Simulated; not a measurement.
A self-consistent single point of PbF₂ (I4mm, 3 atoms in the cell) with the unnamed code.

Level of theory: PBEsol, default PAW files made with PBE (plane waves; the unnamed code).

```
PbF2
1.0
    0.00000     2.95515     2.95515
    2.95515     0.00000     2.95515
    2.95515     2.95515     0.00000
Pb F
1 2
Direct
  0.00846   0.00846   0.99154
  0.25000   0.25000   0.25000
  0.75000   0.75000   0.75000
```

Reference input (self-consistent single point, DFT, PBEsol, plane waves, default PAW files made with PBE): basis.ecutwfc = 420 eV; kpoints.mp_grid.grid = 7 7 7; hamiltonian.xc = pbesol; hamiltonian.pseudopotentials = {kind: paw} (the program's default PAW files); scf.occupations.method = fermi_dirac; scf.occupations.width = 0.02 eV. This run's input differs from it in these lines:

Input for the unnamed code:
```diff
@@ -13,3 +13,3 @@
   mp_grid:
-    grid: [7, 7, 7]
+    grid: [17, 17, 17]
 hamiltonian:
```

Output, abridged:

```
SCF iter   1: F=—  HF=-13357.255394 eV  |F-HF|=—  |Δ(HF+E_count)|=         —  Δρ=1.46e-2  dr2=7.49e-2  ethr=1.77e-3  ⟨swp⟩=6.0  Hψ=35968  notcnv=0
all-band conjugate gradients solve this SCF's bands
preconditioner: auto → none
SCF iter   2: F=—  HF=-13357.243770 eV  |F-HF|=—  |Δ(HF+E_count)|=   1.16e-2  Δρ=9.71e-3  dr2=3.08e-2  ethr=2.67e-4  ⟨swp⟩=2.4  Hψ=18018  notcnv=0
SCF iter   3: F=—  HF=-13357.235105 eV  |F-HF|=—  |Δ(HF+E_count)|=   8.67e-3  Δρ=5.58e-4  dr2=1.11e-4  ethr=1.10e-4  ⟨swp⟩=2.1  Hψ=12641  notcnv=0
SCF iter   4: F=—  HF=-13357.235131 eV  |F-HF|=—  |Δ(HF+E_count)|=   2.65e-5  Δρ=1.63e-4  dr2=5.56e-6  ethr=3.95e-7  ⟨swp⟩=2.0  Hψ=13958  notcnv=0
SCF iter   5: F=—  HF=-13357.235130 eV  |F-HF|=—  |Δ(HF+E_count)|=   9.44e-7  Δρ=5.55e-5  dr2=1.71e-6  ethr=1.98e-8  ⟨swp⟩=2.0  Hψ=12150  notcnv=0
SCF iter   6: F=-13357.235129 eV  HF=-13357.235129 eV  |F-HF|=4.12e-8  |Δ(HF+E_count)|=   8.08e-7  Δρ=1.21e-5  dr2=6.41e-8  ethr=3.57e-10  ⟨swp⟩=4.1  Hψ=36283  notcnv=0
SCF 1 converged in 6 iterations: F = -13357.235129 eV  dr2 = 6.41e-8
Free energy (F): -13357.235129 eV
Internal energy: -13357.235129 eV  (E = F + TS)
E sigma→0 (E₀):  -13357.235129 eV
Fermi energy:    7.204057 eV
--- Forces (eV/Å), atoms counted from 1 ---
  atom   1  Pb     0.00000000     0.00000000    -0.06701815
  atom   2  F      0.00000000     0.00000000     0.03355281
  atom   3  F      0.00000000    -0.00000000     0.03355281
--- Stress (GPa, compression-positive) ---
       -0.402435       0.000000       0.000000
        0.000000      -0.402435       0.000000
        0.000000       0.000000      -0.378880
  P = ⅓ Tr σ = -0.3946 GPa (-3.946 kbar)
  The stress holds the Pulay correction. Without it, at fixed plane waves, as pw.x and ABINIT print it: P = -0.9011 GPa
```

The run converged in 6 iterations. Against the reference run the free energy stays essentially unchanged (within 1 meV/atom), the pressure stays at -0.39 GPa, the largest force stays at 0.067 eV/Å and the gap on the mesh goes from 4.348 to 4.314 eV.

The starting cell has typed, rounded lattice constants, without a prior relaxation at this level. Its lattice was rescaled by up to half a per cent. One atom was moved a little off its site on purpose. Spin-orbit coupling is off. The unnamed code's pressure includes its estimate of the finite-basis (Pulay) stress. Without the estimate this run gives -0.90 GPa.
